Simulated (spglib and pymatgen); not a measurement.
```
Mn(PtO2)3
1.0
    3.57164    -5.02022     0.00000
    3.57164     5.02022     0.00000
    0.00000     0.00000     3.19658
Mn Pt O
1 3 6
Direct
  0.50000   0.50000   0.00000
  0.00000   0.00000   0.00000
  0.00000   0.50000   0.50000
  0.50000   0.00000   0.50000
  0.66089   0.91629   0.00000
  0.33911   0.08371   0.00000
  0.91629   0.66089   0.00000
  0.08371   0.33911   0.00000
  0.65141   0.34859   0.50000
  0.34859   0.65141   0.50000
```

### Question
Compute the reciprocal basis b1, b2, b3 (a_i·b_j = 2π δ_ij).

### Answer
rows in 1/Å:
```
 0.8796  -0.6258   0.0000
 0.8796   0.6258   0.0000
 0.0000   0.0000   1.9656
```

Zone volume 2.164 Å⁻³.

### Question
How many irreducible k-points remain of a Γ-centred 8×8×14 mesh, with time reversal?

### Answer
168 of 896.

Coordinates from mp-18971 of the Materials Project (computed, not measured). By spglib and pymatgen, symprec 0.01 Å.
